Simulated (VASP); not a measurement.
# CaCdSO: structure and properties in VASP, part 6 of 9

Aim: relax CaCdSO, then compute properties on the relaxed cell. The cell is invented: it takes the structure of a Materials Project entry for Cd2TeS (space group 156 there), with some of its atoms replaced by other elements, volume scaled by an estimate. It may not be a known or stable phase. The atoms of the start are displaced at random from the sites of a P3m1 cell.

VASP 6.6.1, plane waves and PAW; the level of theory is named at each step.

Still holding for the runs below: Spin-orbit coupling is off here; it would split degenerate levels.

So far, gap on the k-mesh (eV): step 3 (rough relaxation of the start cell) 0.440; step 4 (relaxing cell and atoms (PW91)) 0.438; step 5 (single point with fields (PW91)) 0.438; step 7 (density of states (PW91)) 0.437.

The structure was built from a prototype and need not be the compound's stable phase.

## (9) A semilocal run for the hybrid's start

This step: PBE; plane waves and PAW (Cd, Ca_sv, S, O); invented cell (VASP 6.6.1).

A hybrid converges badly from random orbitals, so a cheap semilocal run writes a WAVECAR on the same mesh first.

Input file INCAR:

```
SYSTEM = CaCdSO
PREC = Accurate
ENCUT = 520
EDIFF = 1E-05
NELM = 100
ISMEAR = -1
SIGMA = 0.05
LREAL = .FALSE.
ALGO = Normal
GGA = PE
NBANDS = 23
LORBIT = 11
LWAVE = .TRUE.
LCHARG = .FALSE.
KPAR = 2
```

Input file POSCAR:

```
CaCdSO
1.0
    3.9936749257      0.0040281019      0.0069132978
   -1.9932527652      3.4498953505      0.0020860786
    0.0103428554      0.0070203426      6.6224962385
Cd Ca S O
1 1 1 1
Direct
    0.6665824043      0.3379400382      0.5222417658
    0.9972965735      0.0019716231      0.9575065359
    0.6615469554      0.3338062330      0.1450350425
    0.9975140668      0.0030691058      0.6235846559
```

Input file KPOINTS:

```
Automatic mesh
0
Gamma
4 4 2
0 0 0
```

The projector-augmented-wave data sets are Cd, Ca_sv, S and O (PBE family, release 64).

Run with:

```
$ mpirun -np 2 vasp_std
```

Log:

```text
[banner, memory and clock lines left out]
running    2 mpi-ranks, on    1 nodes
 distrk:  each k-point on    1 cores,    2 groups
 distr:  one band on    1 cores,    1 groups

 POSCAR found type information on POSCAR CdCaS O
 POSCAR found :  4 types and       4 ions
 LDA part: xc-table for (Slater+PW92), standard interpolation
 POSCAR, INCAR and KPOINTS ok, starting setup
 FFT: planning ... GRIDC
 FFT: planning ... GRID_SOFT
 FFT: planning ... GRID
 WAVECAR not read
 entering main loop
       N       E                     dE             d eps       ncg     rms          rms(c)
DAV:   1     0.273267457483E+03    0.27327E+03   -0.16248E+04   920   0.138E+03
DAV:   2    -0.214000873529E+01   -0.27541E+03   -0.26415E+03  1107   0.370E+02
DAV:   3    -0.197828920844E+02   -0.17643E+02   -0.17524E+02  1217   0.897E+01
DAV:   4    -0.207542486338E+02   -0.97136E+00   -0.97019E+00  1601   0.142E+01
DAV:   5    -0.207596160258E+02   -0.53674E-02   -0.53671E-02  1198   0.133E+00    0.109E+01
DAV:   6    -0.175844133024E+02    0.31752E+01   -0.15816E+01  1361   0.433E+01    0.828E+00
DAV:   7    -0.172471480400E+02    0.33727E+00   -0.23061E+00  1201   0.104E+01    0.484E+00
DAV:   8    -0.171544056379E+02    0.92742E-01   -0.53782E-01  1180   0.529E+00    0.138E+00
DAV:   9    -0.171573903995E+02   -0.29848E-02   -0.62863E-02  1049   0.191E+00    0.482E-01
DAV:  10    -0.171581203466E+02   -0.72995E-03   -0.63073E-03  1175   0.449E-01    0.310E-01
DAV:  11    -0.171592886446E+02   -0.11683E-02   -0.14291E-03  1201   0.321E-01    0.133E-01
DAV:  12    -0.171597028273E+02   -0.41418E-03   -0.11069E-03  1069   0.198E-01    0.489E-02
DAV:  13    -0.171597466652E+02   -0.43838E-04   -0.93056E-05  1158   0.800E-02    0.298E-02
DAV:  14    -0.171597593195E+02   -0.12654E-04   -0.17531E-05   914   0.267E-02    0.966E-03
DAV:  15    -0.171597621091E+02   -0.27895E-05   -0.50041E-06   747   0.142E-02
   1 F= -.17159762E+02 E0= -.17159218E+02  d E =-.108819E-02
 writing wavefunctions
```

Elapsed: 12 s, on 2 MPI ranks of Intel Xeon 6975P-C (Granite Rapids), shared host; peak memory 0.44 GiB; 22 s of CPU time.

Parts of OUTCAR (step 9):

```text
   k-points           NKPTS =     20   k-points in BZ     NKDIM =     20   number of bands    NBANDS=     23

   NELECT =      34.0000    total number of electrons

 E-fermi :   0.8117

 k-point     1 :       0.0000    0.0000    0.0000
  band No.  band energies     occupation
    ...
     13      -0.1414      2.00000
     14      -0.1379      2.00000
     15      -0.0803      2.00000
     16       0.4377      1.99887
     17       0.4488      1.99859
     18       0.9862      0.05918
     19       6.4163      0.00000
     20       6.4422      0.00000
     21       6.7653      0.00000
     22       7.2004      0.00000
    ...

  Total        0.1625637      0.1777064      0.0788195     -0.0022568     -0.0064082     -0.0054825
  in kB        2.8528743      3.1186173      1.3832256     -0.0396056     -0.1124594     -0.0962145
  external PRESSURE =       2.4515724 kB  Pullay stress =       0.0000000 kB

 POSITION                                       TOTAL-FORCE (eV/Angst)
 -----------------------------------------------------------------------------------
      1.99391      1.17221      3.46386         0.000389      0.000439     -0.016818
      3.98885      0.01754      6.34798        -0.001330      0.004592      0.001942
      1.97814      1.15528      0.96576        -0.000087     -0.003761     -0.006870
      3.98408      0.01898      4.13659         0.001028     -0.001270      0.021746
 -----------------------------------------------------------------------------------
    total drift:                                0.000147      0.000169      0.002173

  FREE ENERGIE OF THE ION-ELECTRON SYSTEM (eV)
  ---------------------------------------------------
  free  energy   TOTEN  =       -17.1597621091 eV

  energy  without entropy=      -17.1586739153  energy(sigma->0) =      -17.15921801

[... 6 parts as in an earlier step ...]

[... 10 further parts left out ...]
```

Numbers from this step:

```yaml
irreducible_k_points: 20
free_energy_toten: -17.16 eV
energy_at_zero_smearing: -17.16 eV
fermi_energy: 0.8117 eV
pressure: 0.2452 GPa
gap_on_the_k_mesh: 0.4474 eV
least_direct_gap_on_the_k_mesh: 0.5374 eV
```

The run ends at a pressure of 0.25 GPa, with forces up to 0.022 eV/Å.

## (10) Band structure (HSE06)

This step: HSE06; plane waves and PAW (Cd, Ca_sv, S, O); invented cell (VASP 6.6.1).

HSE06 mixes in a quarter of exact exchange at short range, at far higher cost; in semiconductors this cures much of the gap error, while metals seldom gain.

Input file INCAR:

```
SYSTEM = CaCdSO
PREC = Accurate
ENCUT = 520
EDIFF = 1E-06
NELM = 100
ISMEAR = -1
SIGMA = 0.05
LREAL = .FALSE.
ALGO = Normal
LHFCALC = .TRUE.
AEXX = 0.25
GGA = PE
HFSCREEN = 0.2
LASPH = .TRUE.
NBANDS = 23
PRECFOCK = Fast
LORBIT = 11
LWAVE = .FALSE.
LCHARG = .FALSE.
KPAR = 2
```

POSCAR is that of step 9.

KPOINTS is that of step 9.

Input file KPOINTS_OPT:

```
Line mode
6
Line-mode
Reciprocal
  0.50000000  -0.50000000   0.00000000 X
  0.00000000   0.00000000   0.00000000 GAMMA

  0.00000000   0.00000000   0.00000000 GAMMA
  0.00000000   0.00000000   0.50000000 Y

  0.50000000  -0.50000000   0.50000000 L
  0.00000000   0.00000000   0.00000000 GAMMA

  0.00000000   0.00000000   0.00000000 GAMMA
 -0.50000000   0.00000000  -0.50000000 Z

  0.00000000  -0.50000000  -0.50000000 N
  0.00000000   0.00000000   0.00000000 GAMMA

  0.00000000   0.00000000   0.00000000 GAMMA
 -0.50000000   0.00000000   0.00000000 M

  0.00000000  -0.50000000   0.00000000 R
  0.00000000   0.00000000   0.00000000 GAMMA
```

The WAVECAR or CHGCAR of an earlier step is read.

Run with:

```
$ mpirun -np 2 vasp_std
```

Log:

```text
[banner, memory and clock lines left out]
running    2 mpi-ranks, on    1 nodes
 distrk:  each k-point on    1 cores,    2 groups
 distr:  one band on    1 cores,    1 groups

 POSCAR found type information on POSCAR CdCaS O
 POSCAR found :  4 types and       4 ions
 LDA part: xc-table for (Slater+PW92), standard interpolation
 found WAVECAR, reading the header
 POSCAR, INCAR and KPOINTS ok, starting setup
 FFT: planning ... GRIDC
 FFT: planning ... GRID_SOFT
 FFT: planning ... GRID
 reading WAVECAR
 the WAVECAR file was read successfully
 initial charge from wavefunction
 entering main loop
       N       E                     dE             d eps       ncg     rms          rms(c)
DAV:   1    -0.205885958815E+02   -0.20589E+02   -0.86685E-01  1060   0.709E+00    0.177E+00
DAV:   2    -0.205884423744E+02    0.15351E-03   -0.73528E-02  1151   0.246E+00    0.109E+00
DAV:   3    -0.205849767569E+02    0.34656E-02   -0.17405E-02  1151   0.105E+00    0.726E-01
DAV:   4    -0.205841403974E+02    0.83636E-03   -0.19982E-03  1349   0.413E-01    0.421E-01
DAV:   5    -0.205838602362E+02    0.28016E-03   -0.11097E-03  1172   0.219E-01    0.234E-01
DAV:   6    -0.205837722720E+02    0.87964E-04   -0.69746E-05  1440   0.724E-02    0.133E-01
DAV:   7    -0.205837466067E+02    0.25665E-04   -0.55171E-05  1280   0.472E-02    0.760E-02
DAV:   8    -0.205837418087E+02    0.47981E-05   -0.11669E-05  1204   0.262E-02    0.432E-02
DAV:   9    -0.205837406314E+02    0.11773E-05   -0.48924E-06  1200   0.169E-02    0.247E-02
DAV:  10    -0.205837408161E+02   -0.18473E-06   -0.89905E-07   866   0.701E-03
   1 F= -.20583741E+02 E0= -.20583741E+02  d E =-.123764E-06
 Start KPOINTS_OPT (optional k-point list driver)
k-point batch [1-20\42]
       N       E                     dE             ncg
DAV:   1    -0.415604341854E+03   -0.84702E+04      920
DAV:   2    -0.667270032151E+04   -0.62571E+04     1040
DAV:   3    -0.724479369066E+04   -0.57209E+03     1291
DAV:   4    -0.727521681698E+04   -0.30423E+02     1417
DAV:   5    -0.727601876029E+04   -0.80194E+00     1251
DAV:   6    -0.727603441809E+04   -0.15658E-01     1326
DAV:   7    -0.727603500062E+04   -0.58253E-03     1232
DAV:   8    -0.727603501617E+04   -0.15543E-04     1105
DAV:   9    -0.727603501685E+04   -0.68961E-06      747
[...]
k-point batch [41-42\42]
       N       E                     dE             ncg
DAV:   1     0.113330215588E+05   -0.35072E+03       92
DAV:   2     0.106991037053E+05   -0.63392E+03      106
DAV:   3     0.106412147012E+05   -0.57889E+02      113
DAV:   4     0.106375646082E+05   -0.36501E+01      168
DAV:   5     0.106374699543E+05   -0.94654E-01      121
DAV:   6     0.106374685483E+05   -0.14060E-02      138
DAV:   7     0.106374685046E+05   -0.43671E-04      114
DAV:   8     0.106374685041E+05   -0.45558E-06       98
```

Wall time 9 min (2 MPI ranks); peak memory 0.85 GiB.

From OUTCAR (step 10):

```text
   k-points           NKPTS =     20   k-points in BZ     NKDIM =     32   number of bands    NBANDS=     23

   NELECT =      34.0000    total number of electrons

  exchange ACFDT corr.  =         0.00000000  see jH, gK, PRB 81, 115126

 E-fermi :   0.5882

 k-point     1 :       0.0000    0.0000    0.0000
  band No.  band energies     occupation
    ...
     13      -1.0324      2.00000
     14      -1.0100      2.00000
     15      -1.0054      2.00000
     16      -0.2705      2.00000
     17      -0.2583      2.00000
     18       1.2681      0.00000
     19       7.1963      0.00000
     20       7.2380      0.00000
     21       7.2649      0.00000
     22       7.8721      0.00000
    ...

 POSITION                                       TOTAL-FORCE (eV/Angst)
 -----------------------------------------------------------------------------------
      1.99391      1.17221      3.46386         0.002677      0.002250     -0.048508
      3.98885      0.01754      6.34798        -0.002199      0.004486     -0.021995
      1.97814      1.15528      0.96576         0.000724     -0.002877      0.036178
      3.98408      0.01898      4.13659        -0.001202     -0.003858      0.034325
 -----------------------------------------------------------------------------------
    total drift:                                0.000204      0.000017     -0.000289

  FREE ENERGIE OF THE ION-ELECTRON SYSTEM (eV)
  ---------------------------------------------------
  free  energy   TOTEN  =       -20.5837408161 eV

  energy  without entropy=      -20.5837406923  energy(sigma->0) =      -20.58374075

[... 7 parts as in an earlier step ...]

[... 9 further parts left out ...]
```

The k-mesh is coarse for exact exchange; levels may shift by about 0.1 eV on a finer one.

This step gave:

| Property | Result |
| --- | --- |
| SCF cycles | 10 |
| free energy (TOTEN) | -20.58 eV |
| Fermi energy | 0.5882 eV |
| least gap on mesh and path | 1.443 eV |
| least direct gap on mesh and path | 1.526 eV |

Electronic bands along the path, in eV, zero at the valence-band top; v1 is the highest filled band, c1 the lowest empty one:

```csv
point,v4,v3,v2,v1,c1,c2,c3,c4
X,-1.65,-1.47,-1.07,-0.20,4.80,5.52,6.69,7.41
0.40 of the way,-1.25,-1.23,-0.92,-0.15,3.70,5.77,7.14,7.88
Γ,-0.83,-0.83,-0.09,-0.08,1.44,7.37,7.41,7.44
0.40 of the way,-0.85,-0.85,-0.06,-0.05,1.87,6.70,7.39,7.42
Y,-0.89,-0.89,-0.01,0.00,3.00,5.08,7.33,7.36
jump to L,-1.54,-1.21,-0.69,-0.10,4.87,5.75,6.32,7.20
0.40 of the way,-1.29,-1.12,-0.69,-0.10,4.06,5.64,6.48,7.87
Γ,-0.83,-0.83,-0.09,-0.08,1.44,7.37,7.41,7.44
0.60 of the way,-1.29,-1.09,-0.80,-0.08,4.03,5.67,6.67,7.87
Z,-1.53,-1.20,-0.69,-0.09,4.87,5.74,6.32,7.19
jump to N,-1.54,-1.22,-0.69,-0.11,4.88,5.75,6.32,7.20
0.40 of the way,-1.29,-1.13,-0.69,-0.10,4.06,5.63,6.48,7.87
Γ,-0.83,-0.83,-0.09,-0.08,1.44,7.37,7.41,7.44
0.40 of the way,-1.05,-0.90,-0.75,-0.11,2.76,6.29,7.40,7.57
M,-1.66,-1.46,-1.07,-0.18,4.81,5.51,6.69,7.41
jump to R,-1.64,-1.47,-1.07,-0.20,4.80,5.52,6.70,7.40
0.60 of the way,-1.06,-0.90,-0.74,-0.12,2.76,6.29,7.41,7.56
Γ,-0.83,-0.83,-0.09,-0.08,1.44,7.37,7.41,7.44
```

Of the projections kept (Cd, Ca, S, O), the largest for each band there, as a share of the weight inside these atoms' spheres; weight between the spheres isn't counted:

```csv
point,v4,v3,v2,v1,c1,c2,c3,c4
X,S 0.59,O 0.86,O 0.43,S 0.85,Cd 0.53,Ca 0.65,O 0.40,Ca 0.63
Γ,O 0.86,O 0.84,S 0.84,S 0.84,Cd 0.66,Ca 0.38,Ca 0.92,Ca 0.95
Y,O 0.81,O 0.81,S 0.77,S 0.78,Cd 0.54,Cd 0.29,Ca 0.91,Ca 0.91
L,O 0.82,S 0.45,S 0.45,S 0.80,Ca 0.41,Ca 0.54,Cd 0.52,Ca 0.32
Γ,O 0.86,O 0.84,S 0.84,S 0.84,Cd 0.66,Ca 0.38,Ca 0.92,Ca 0.95
Z,O 0.82,S 0.44,S 0.45,S 0.80,Ca 0.41,Ca 0.53,Cd 0.52,Ca 0.32
```

The gap moves by +1.01 eV against PW91, which ran on another mesh.

[end of part 6 of 9]

[Lines on the potential files, build, host, timing and source positions are cut from VASP's logs without a mark.]

[Logs are printed without paths, hosts, clocks, repeated set-up lines and the standing remarks that a program may print on its own settings, such as how far it seeks lower states.]

[Hosts, paths, dates, database ids (printed as entryN), source tags and the programs' standing remarks are cut or masked in the printed files.]

[A measured line is paired with the nearest computed mode of its activity, which favours agreement.]

[In band tables of VASP the shares of atoms and orbitals are scaled to a sum of 1 inside the atoms' spheres.]
